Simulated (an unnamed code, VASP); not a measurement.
## Cross-check of CdICl (1T-CdClI, 2 layers, AB) between VASP and the unnamed code

Wanted: the spread between two codes on one cell, functional and k mesh. Of the first pair: The structure shown is the start of the unnamed-code relaxation below; VASP solves that cell, so the two are compared at the walk's first step.

Main program and level: unnamed code; plane waves, with VASP 6.6.1 beside it; PBE with D4.

## (1) The starting structure

The cell holds 6 atoms: 2 I, 2 Cd and 2 Cl. Its edges and angles: a = 4.120 Å, b = 4.120 Å, c = 46.759 Å, α = 90.0°, β = 90.0°, γ = 120.0°. Vacuum lies along c.

## (2) the unnamed code: relaxation, PBE with D4

The unnamed code runs on its default PAW (the set named soft_2) files.

The two programs are compared at the cell with which this relaxation starts, whose forces are those of its first step.

The input, input.yaml:

```yaml
crystal:
  lattice:
    - [4.12, 0.0, 0.0]
    - [-2.06, 3.5680246636, 0.0]
    - [0.0, 0.0, 46.7588025822]
  atoms:
    - { symbol: I, position: [0.6666666667, 0.3333333333, 0.4159644586] }
    - { symbol: Cd, position: [0.0, 0.0, 0.4466533133] }
    - { symbol: Cl, position: [0.3333333333, 0.6666666667, 0.465781844] }
    - { symbol: I, position: [0.0, 0.0, 0.534218156] }
    - { symbol: Cd, position: [0.3333333333, 0.6666666667, 0.5649070107] }
    - { symbol: Cl, position: [0.6666666667, 0.3333333333, 0.5840355414] }
  periodic: [true, true, false]
kpoints:
  mp_grid: { grid: [8, 8, 1] }
hamiltonian:
  xc: pbe
  dispersion: d4
scf:
  occupations: { method: fermi_dirac, width: 0.05 }
  convergence: { dr2_threshold: 1.0e-09 }
relax:
  f_tol: 0.015
  max_steps: 90
  cell: {}
output:
  write_potential: true
  write_density: true
  volumetric_format: npy
```

Command:

```sh
$ dft run input.yaml --threads 4 --pin off --max-ram 6144MiB --backend cpu --events-out ev --progress --plain --runs-dir out
```

Numbers of over 12 decimals in the logs are rounded to 6 here.

The program printed:

```text
Warning: relax.cell: scf.convergence.dr2_threshold = 1e-9 eV is looser than the 1.88125028001e-10 eV advised for a relaxation that steers and ends on the stress (1e-10 eV for each atom of the cell: 6, times the square of relax.cell.stress_2d_tol = 0.05 N/m over 17.9 Å (the atoms' height at the walk's start and 5 Å past either face), 2.800e-2 GPa, over a crystal's default 0.05). What an SCF threshold leaves in a stress goes as its square root, and in the free energy as the threshold itself, and one threshold admits the most on a small cell: [figures from the program's tests cut] Set scf.convergence.dr2_threshold to 1.88125028001e-10 eV or tighter. [rest of the remark cut]
Engine: dft, aarch64-unknown-linux-gnu
Pseudopotentials: kind: paw
Pseudopotential: I, paw, valence charge 17, recommended cutoff 420 eV (normal), I.paw
Pseudopotential: Cd, paw, valence charge 20, recommended cutoff 420 eV (normal), Cd.paw
Pseudopotential: Cl, paw, valence charge 7, recommended cutoff 420 eV (normal), Cl.paw
Functional definition: PBE
  parameter kappa = 0.804
  parameter beta = 0.066725
  exchange = pbe_x(kappa = kappa, mu = beta*pi^2/3)
  correlation = pbe_c(beta = beta)
Crystal: 6 atoms, lattice volume = 687.367 Å³
Basis set: ecut = 420 eV, 13297 PW (Γ), exchange–correlation on 60×60×640 points (8 copies of the dense FFT grid, shifted against one another)
Bands: 53, of which v1, the nominal top of the filled ones, is band 44 counted from 1 (43 counted from 0)
Symmetry: 6 space group operations
Space group: P3m1 (ITA 156), of the structure as read, at distance tolerance 8.8e-5 Å
k-points: 10 of 64 (time reversal used)
Non-local potential: I, projectors of the file, l = 0: 2, l = 1: 2, l = 2: 2, l = 3: 2
Non-local potential: Cd, projectors of the file, l = 0: 3, l = 1: 2, l = 2: 2, l = 3: 1
Non-local potential: Cl, projectors of the file, l = 0: 2, l = 1: 2, l = 2: 2
PAW form: soft (Blöchl's): semilocal exchange-correlation on the pseudo side does not see the compensation charge
PAW one-centre angular grid: I, 590 points (default); XC on 64 Gauss nodes
PAW one-centre angular grid: Cd, 590 points (default); XC on 64 Gauss nodes
PAW one-centre angular grid: Cl, 110 points (default); XC on 64 Gauss nodes
Initial density: superposition of atomic densities (neutral atoms: chi_scale 0, normalization atom), corrected by the library's trained network
Initial wavefunctions: pseudopotential atomic-orbital guess
Functional: x = pbe(κ = 0.804, μ = 0.219515), c = pbe(β = 0.066725)
SCF iter   1: F=—  HF=-33698.308678 eV  |F-HF|=—  |Δ(HF+E_count)|=         —  Δρ=7.95e-4  dr2=1.59e-2  ethr=1.77e-3  ⟨swp⟩=18.0  Hψ=3763  notcnv=0  defer=6
preconditioner: auto → Resta (q_TF=auto, 1.937 Å⁻¹)  ε∞=1.7  [insulator: Δε(μ)=2.498 eV  Ē_g=12.146 eV  σ=0.050 eV  W_gap=1.00  n_scr=106 (ndim 8)  ℏωp=10.2 eV  f_vac=0.758  D(μ)=0.00/eV (n_scr^D=0)  ε∞_Penn≈1.7  vacuum switching on, ρ_ref=1.1e-2 e/Å³]
SCF iter   2: F=—  HF=-33698.309527 eV  |F-HF|=—  |Δ(HF+E_count)|=   8.49e-4  Δρ=4.44e-4  dr2=5.50e-3  ethr=1.80e-5  ⟨swp⟩=3.9  Hψ=1351  notcnv=0  defer=45
SCF iter   3: F=—  HF=-33698.308712 eV  |F-HF|=—  |Δ(HF+E_count)|=   8.16e-4  Δρ=2.19e-4  dr2=3.78e-4  ethr=6.25e-6  ⟨swp⟩=3.1  Hψ=812  notcnv=0  defer=45
SCF iter   4: F=—  HF=-33698.309002 eV  |F-HF|=—  |Δ(HF+E_count)|=   2.90e-4  Δρ=6.89e-5  dr2=3.19e-5  ethr=4.29e-7  ⟨swp⟩=3.7  Hψ=1120  notcnv=0  defer=45
SCF iter   5: F=—  HF=-33698.308946 eV  |F-HF|=—  |Δ(HF+E_count)|=   5.54e-5  Δρ=2.27e-5  dr2=3.33e-6  ethr=3.62e-8  ⟨swp⟩=3.1  Hψ=1003  notcnv=0  defer=45
SCF iter   6: F=—  HF=-33698.309090 eV  |F-HF|=—  |Δ(HF+E_count)|=   1.43e-4  Δρ=8.76e-6  dr2=1.23e-6  ethr=3.79e-9  ⟨swp⟩=2.7  Hψ=971  notcnv=0  defer=45
SCF iter   7: F=—  HF=-33698.309090 eV  |F-HF|=—  |Δ(HF+E_count)|=   2.79e-7  Δρ=3.01e-6  dr2=2.45e-7  ethr=1.40e-9  ⟨swp⟩=3.2  Hψ=879  notcnv=0  defer=45
SCF iter   8: F=—  HF=-33698.309090 eV  |F-HF|=—  |Δ(HF+E_count)|=   9.29e-8  Δρ=1.26e-6  dr2=9.99e-9  ethr=2.78e-10  ⟨swp⟩=3.2  Hψ=801  notcnv=0  defer=45
SCF iter   9: F=-33698.309090 eV  HF=-33698.309090 eV  |F-HF|=8.83e-9  |Δ(HF+E_count)|=   3.87e-8  Δρ=3.39e-7  dr2=8.04e-10  ethr=1.14e-12  ⟨swp⟩=9.9  Hψ=4341  notcnv=0
SCF 1 converged in 9 iterations: F = -33698.309090 eV  dr2 = 8.04e-10
  greatest PAW one-centre occupation: 1.000 electrons in one spin orbital (limit 2), on the Cd atom at site 4 (counted from 0), in its partial waves of l = 0
[...]
preconditioner: auto → Resta (q_TF=auto, 1.944 Å⁻¹)  ε∞=1.8  [insulator: Δε(μ)=1.941 eV  Ē_g=11.647 eV  σ=0.050 eV  W_gap=1.00  n_scr=94 (ndim 8)  ℏωp=10.3 eV  f_vac=0.726  D(μ)=0.00/eV (n_scr^D=0)  ε∞_Penn≈1.8  vacuum switching on, ρ_ref=9.8e-3 e/Å³]
SCF iter   2: F=—  HF=-33700.110921 eV  |F-HF|=—  |Δ(HF+E_count)|=   1.03e-4  Δρ=8.76e-6  dr2=1.19e-7  ethr=4.64e-10  ⟨swp⟩=5.1  Hψ=1841  notcnv=0
SCF iter   3: F=—  HF=-33700.110921 eV  |F-HF|=—  |Δ(HF+E_count)|=   9.28e-8  Δρ=2.28e-6  dr2=6.79e-8  ethr=1.35e-10  ⟨swp⟩=2.6  Hψ=774  notcnv=0
SCF iter   4: F=—  HF=-33700.110921 eV  |F-HF|=—  |Δ(HF+E_count)|=   1.48e-9  Δρ=8.89e-7  dr2=1.84e-8  ethr=7.72e-11  ⟨swp⟩=3.4  Hψ=924  notcnv=0
SCF iter   5: F=-33700.110921 eV  HF=-33700.110921 eV  |F-HF|=9.46e-11  |Δ(HF+E_count)|=   2.06e-9  Δρ=2.97e-7  dr2=7.58e-10  ethr=1.14e-12  ⟨swp⟩=19.8  Hψ=4694  notcnv=0
SCF 8 converged in 5 iterations: F = -33700.110921 eV  dr2 = 7.58e-10
relax step   8: F+E_penalty+E_count = -33700.11092126 eV  Δ(F+E_penalty+E_count) = +6.696e-4 eV  max|allowed force component| = 2.219e-3 eV/Å  Δτ_max = 0.0000 Å  P = -0.018 N/m  Ω = 672.708 Å³  fix = [c, alpha, beta]  reactions: c -0.000 N/m  stress off target by 1.75e-2 N/m on what of the cell is left free  SCF on the basis re-selected at this cell (its energy is not comparable with the rows above)  (5 SCF iters)
basis re-selected at this cell: Δ(F+E_penalty+E_count) = +6.696e-4 eV, ΔP = -0.003 N/m vs the last step (what re-selecting the basis moved, of the pressure what is left beyond the Pulay correction that the steps carried, after the strain that the cell walked since its last selection, with what the two solves' SCF thresholds leave and, on support functions, any second-order correction that the steps lacked; it is no m [...]
WARN: The output density's exchange-correlation potential varies sharply where the density is thin. Do not read a vacuum level from v_tot or v_xc, or from such a field of the output density. On a cell that repeats whose density bears no net charge and no dipole along the vacuum's axis use v_es (v_loc + v_h of the components); under efield.dipole_correction with no amplitude use v_es + v_field, which holds any externa [...]
SCF converged after 5 iterations
Free energy (F): -33700.110921 eV
Harris-Foulkes:  -33700.110921 eV  (|F-HF|=9.46e-11)
Internal energy: -33700.110921 eV  (E = F + TS)
E sigma→0 (E₀):  -33700.110921 eV
Fermi energy:    -5.093043 eV
--- Per-component energies (eV) ---
  E_band       = -2897.340463
  E_kinetic    = 1708.064485
  E_local      = -391737.826587  (includes V_loc(G=0)·N_el)
  E_nonlocal   = -54.755729
  E_hartree    = 195020.142933
  E_xc         = -821.847031
  E_vxc        = -941.752776  (∫ρ·V_xc dr)
  E_paw        = -19120.258577  (= ΣΔE_a)
  E_vpaw       = -1911.355068  (= ΣTr[D̂ρ^β])
  E_aug_tail   = 0.000211  (compensation charges beyond the density's cutoff)
  E_ewald      = 181307.946892
  E_disp       = -1.577518  (pairwise vdW)
  E_smearing   = -0.000000  (= −TS)
  E_closure    = 0.000000  (closes the sum)
  Σ components = -33700.110921   (vs F -33700.110921, Δ=0.00e0)
--- Forces (eV/Å), atoms counted from 1 ---
  atom   1  I      0.00000000    -0.00000000     0.00179868
  atom   2  Cd     0.00000000    -0.00000000    -0.00109479
  atom   3  Cl     0.00000000     0.00000000    -0.00221828
  atom   4  I      0.00000000    -0.00000000     0.00180058
  atom   5  Cd     0.00000000    -0.00000000     0.00037355
  atom   6  Cl    -0.00000000     0.00000000    -0.00065587
  max |Σ_I F_I| component: 3.88e-6 eV/Å
--- 2D stress c σ (N/m, compression-positive) ---
       -0.017519      -0.000000      -0.000000
       -0.000000      -0.017519      -0.000000
       -0.000000      -0.000000      -0.000000
  P = ½ c Tr σ = -0.0175 N/m
--- Band table (eV; the first three rows and the last of 10) ---
  k-point 0: bands = [... 40 lower, -6.4819, -6.4819, -6.0882, -6.0882, -4.1471, -3.3860, -1.7591 (-1.7591°), -1.2823 (-1.2823°), ... 5 higher]
  k-point 1: bands = [... 40 lower, -7.0889, -6.6610, -6.5876, -6.1917, -3.7484, -3.1243, -1.2469 (-1.2469°), -0.8054 (-0.8054°), ... 5 higher]
  k-point 2: bands = [... 40 lower, -7.7022, -7.1624, -6.8052, -6.4027, -3.3510, -2.9207, -1.3477 (-1.3477°), -0.7682 (-0.7682°), ... 5 higher]
  k-point 9: bands = [... 40 lower, -7.8627, -7.5089, -7.3374, -6.9755, -3.3338, -2.8733, -0.3879, -0.1240, ... 5 higher]
  ° read free of the cell's end (the report's vacuum.weakly_bound_levels)
--- Relaxed structure (7 steps of the walk, 7 accepted, 1 SCFs on fresh bases) ---
  F+E_penalty+E_count = -33700.11092126 eV   max|allowed force component| = 2.219e-3 eV/Å   (the final SCF, on the basis selected at the relaxed cell)
  cell:  # Å, volume = 672.7076 Å³
    - [4.075831, 0, 0]
    - [-2.037916, 3.529773, 0]
    - [0, 0, 46.7588025822]
  atoms:
    - { symbol: I, position: [0.666667, 0.333333, 0.398965] }
    - { symbol: Cd, position: [-1.5431749822834236e-17, 0, 0.437468] }
    - { symbol: Cl, position: [0.333333, 0.666667, 0.466231] }
    - { symbol: I, position: [2.675692045589911e-19, 0, 0.534377] }
    - { symbol: Cd, position: [0.333333, 0.666667, 0.572760] }
    - { symbol: Cl, position: [0.666667, 0.333333, 0.601759] }
```

The job ended after 2.1 min (4 threads of Arm Neoverse N1, shared host; peak memory 1.3 GiB).

## (3) VASP: single point, PBE with D4, start cell, pair 1

The same cell, functional, mesh and smearing now go to VASP, with its own data sets.

Lines of VASP's logs that name or quote its potential files are left out.

The input, INCAR:

```
SYSTEM = CdICl
PREC = Accurate
ENCUT = 400
EDIFF = 1E-06
NELM = 120
ISMEAR = -1
SIGMA = 0.05
LREAL = .FALSE.
ALGO = Normal
GGA = PE
IVDW = 13
NBANDS = 32
LORBIT = 11
LWAVE = .FALSE.
LCHARG = .FALSE.
ISIF = 2
LDIPOL = .TRUE.
IDIPOL = 3
DIPOL = 0.5 0.5 0.502
LVHAR = .TRUE.
LASPH = .TRUE.
GGA_COMPAT = .FALSE.
EFERMI = MIDGAP
NELMDL = -8
KPAR = 2
```

The input, POSCAR:

```
CdICl
1.0
    4.1200000000      0.0000000000      0.0000000000
   -2.0600000000      3.5680250000      0.0000000000
    0.0000000000      0.0000000000     46.7588030000
I Cd Cl
2 2 2
Direct
    0.6666667134      0.3333334268      0.4159644549
    0.0000000000      0.0000000000      0.5342181450
    0.0000000000      0.0000000000      0.4466533072
    0.3333332866      0.6666665732      0.5649069973
    0.3333332866      0.6666665732      0.4657818336
    0.6666667134      0.3333334268      0.5840355451
```

The input, KPOINTS:

```
Automatic mesh
0
Gamma
8 8 1
0 0 0
```

PAW data sets: I, Cd and Cl (PBE family, release 64).

Command:

```sh
$ mpirun -np 2 vasp_std
```

The program printed:

```text
[banner, memory and clock lines left out]
running    2 mpi-ranks, on    1 nodes
 distrk:  each k-point on    1 cores,    2 groups
 distr:  one band on    1 cores,    1 groups

 POSCAR found type information on POSCAR I CdCl
 POSCAR found :  3 types and       6 ions
 LDA part: xc-table for (Slater+PW92), standard interpolation
 POSCAR, INCAR and KPOINTS ok, starting setup
 FFT: planning ... GRIDC
 FFT: planning ... GRID_SOFT
 FFT: planning ... GRID
 WAVECAR not read
 entering main loop
       N       E                     dE             d eps       ncg     rms          rms(c)
DAV:   1     0.459628541446E+03    0.45963E+03   -0.15538E+04   656   0.960E+02
DAV:   2     0.547316085135E+02   -0.40490E+03   -0.39240E+03   896   0.245E+02
DAV:   3    -0.957189999271E+01   -0.64304E+02   -0.63994E+02   672   0.106E+02
DAV:   4    -0.119482792359E+02   -0.23764E+01   -0.23651E+01   832   0.223E+01
DAV:   5    -0.120018274736E+02   -0.53548E-01   -0.53541E-01   816   0.324E+00
DAV:   6    -0.120028889073E+02   -0.10614E-02   -0.10612E-02   824   0.450E-01
DAV:   7    -0.120029344460E+02   -0.45539E-04   -0.45538E-04   824   0.867E-02
DAV:   8    -0.120029367073E+02   -0.22613E-05   -0.22611E-05   688   0.183E-02    0.162E+01
DAV:   9    -0.110347431356E+02    0.96819E+00   -0.18191E+00   936   0.155E+01    0.123E+01
DAV:  10    -0.110634882295E+02   -0.28745E-01   -0.22551E+00   792   0.936E+00    0.205E+00
DAV:  11    -0.109554552301E+02    0.10803E+00   -0.65616E-01   744   0.761E+00    0.148E+00
DAV:  12    -0.109581508900E+02   -0.26957E-02   -0.54686E-02   792   0.148E+00    0.532E-01
DAV:  13    -0.109584306686E+02   -0.27978E-03   -0.26140E-03   784   0.447E-01    0.161E-01
DAV:  14    -0.109586203894E+02   -0.18972E-03   -0.71817E-04   792   0.240E-01    0.545E-02
[...]
DAV:  18    -0.109588338820E+02   -0.29702E-04   -0.34371E-06   632   0.732E-03    0.428E-03
DAV:  19    -0.109588796719E+02   -0.45790E-04   -0.59727E-06   648   0.769E-03    0.601E-03
DAV:  20    -0.109589005263E+02   -0.20854E-04   -0.20028E-06   648   0.490E-03    0.347E-03
DAV:  21    -0.109589074429E+02   -0.69165E-05   -0.29444E-07   552   0.239E-03    0.155E-03
DAV:  22    -0.109589247205E+02   -0.17278E-04   -0.33762E-06   600   0.448E-03    0.195E-03
DAV:  23    -0.109589263929E+02   -0.16724E-05   -0.10394E-07   552   0.148E-03    0.200E-03
DAV:  24    -0.109589275082E+02   -0.11153E-05   -0.87033E-08   536   0.108E-03    0.621E-04
DAV:  25    -0.109589284065E+02   -0.89826E-06   -0.43274E-08   536   0.724E-04
   1 F= -.12676947E+02 E0= -.12676947E+02  d E =-.641341E-11
```

(Continued in part 2 of 2.)

[Lines on the potential files, build, host, timing and source positions are cut from VASP's logs without a mark.]

[Logs are printed without paths, hosts, clocks, repeated set-up lines and the standing remarks that a program may print on its own settings, such as how far it seeks lower states.]

[Hosts, paths, dates, database ids (printed as entryN), source tags and the programs' standing remarks are cut or masked in the printed files.]

[VASP runs that did not converge can be left out without a line of their own.]
